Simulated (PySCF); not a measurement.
Gas-phase reaction: N₂H₂ + 4 C₃H₆ (propylene) → 2 HNC + 2 CH₃C(CH₃)₂CH₃

Energies from PySCF (xtb for GFN2), thermal terms from the rigid-rotor harmonic-oscillator model, ideal gas at 1 bar. 'Table' is the NASA 1993 thermochemical table (part measured, part estimated). † marks an energy on the PBE0/def2-TZVP geometry and frequencies; other levels use their own. All species are closed-shell singlets. The table's entry may be an old estimate for N₂H₂, HNC, CH₃C(CH₃)₂CH₃ (not checked at source).

| level | ΔH°(298 K), kJ |
|---|---|
| table | -235.9 |
| GFN2-xTB | -217.3 |
| HF/def2-TZVP† | -219.5 |
| M06-2X/def2-TZVP† | -247.4 |
| PBE/def2-SVP | … |
| PBE0/def2-TZVP | … |
| ωB97X-V/def2-TZVP† | … |

### Question
Fill in the missing entries.

### Answer

- PBE/def2-SVP, ΔH°(298 K), kJ: -177.9
- PBE0/def2-TZVP, ΔH°(298 K), kJ: -195.8
- ωB97X-V/def2-TZVP†, ΔH°(298 K), kJ: -246.4
